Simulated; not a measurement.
## Ligand and proton exchange on Si surfaces

Thin periodic slabs, each step in the surface cell of its own model. The numbers are results of PBE-D3(BJ) (plane waves to 420 eV, PAW), not measurements. Barriers come from a climbing-image nudged elastic band between relaxed ends, or a saddle search from its top (force threshold 0.05 eV/Å), without zero-point or thermal terms. Cells are small and meshes coarse, so shifts of a tenth of an eV or more with better settings are possible. Spin is allowed only where an open shell was expected (on metallic slabs mostly not); no spin-orbit coupling or Hubbard U; saddle order mostly unchecked; each end was relaxed from one prepared geometry.

| step | reaction energy (eV) | barrier (eV) |
|---|---|---|
| Si(100)-2x1:H with two OH: the surface fragment of HfCl4 exchanges a second ligand with a neighbouring O-H group, starting from the surface left by an earlier step (HfCl4 exchanges a ligand with a surface O-H group and HCl forms), after HCl has left | 0.31 | 0.76 |
| Si(100)-2x1:H with two OH: H2O attacks the fragment of TMG (twice exchanged) and alkane forms, starting from the surface left by an earlier step (the surface fragment of TMG exchanges a second ligand with a neighbouring O-H group), after CH4 has left | 0.07 | 1.30 |
| Si(111):H with one OH: H2O attacks the fragment of TMA (twice exchanged) and alkane forms, starting from the surface left by an earlier step (the surface fragment of TMA exchanges a second ligand with a neighbouring Si-H group), after CH4 has left | -0.34 | 0.88 |
| Si(100)-2x1:H with two SH: the surface fragment of GeH4 exchanges a second ligand with a neighbouring S-H group, starting from the surface left by an earlier step (GeH4 exchanges a ligand with a surface S-H group and H2 forms), after H2 has left | -0.36 | 1.44 |
| Si(100)-2x1:H with two SH: the surface fragment of SnMe4 exchanges a second ligand with a neighbouring S-H group, starting from the surface left by an earlier step (SnMe4 exchanges a ligand with a surface S-H group and alkane forms), after CH4 has left | -1.05 | 1.68 |
| Si(100)-2x1:H with two SH: the surface fragment of SiF4 exchanges a second ligand with a neighbouring S-H group, starting from the surface left by an earlier step (SiF4 exchanges a ligand with a surface S-H group and HF forms), after HF has left | 0.67 | 2.09 |
| Si(100)-2x1:H with one SH: H2S attacks the fragment of WF6 (once exchanged) and HF forms, starting from the surface left by an earlier step (WF6 exchanges a ligand with a surface S-H group and HF forms), after HF has left | 0.30 | ? |

### Question
Fit a straight line of barrier against reaction energy to the complete rows, predict the missing barrier, and say how far such a line can be trusted here.

### Answer
Means: reaction energy -0.117, barrier 1.358 eV. Sum of products of deviations 0.096, sum of squared deviations of the reaction energy 1.816, so slope = 0.05 and intercept = 1.36 eV; the rows scatter about the line by 0.45 eV (root mean square). Prediction: 0.05 x (0.30) + 1.36 = 1.38 eV. The computed barrier is 0.93 eV, a miss of 0.44 eV, within the scatter of the fit. The scatter is nearly as large as the spread of the barriers (0.45 eV), so the reaction energy explains little in this set.

Here TMA is trimethylaluminium monomer, Al(CH3)3; TMG is trimethylgallium; SnMe4 is tetramethyltin.
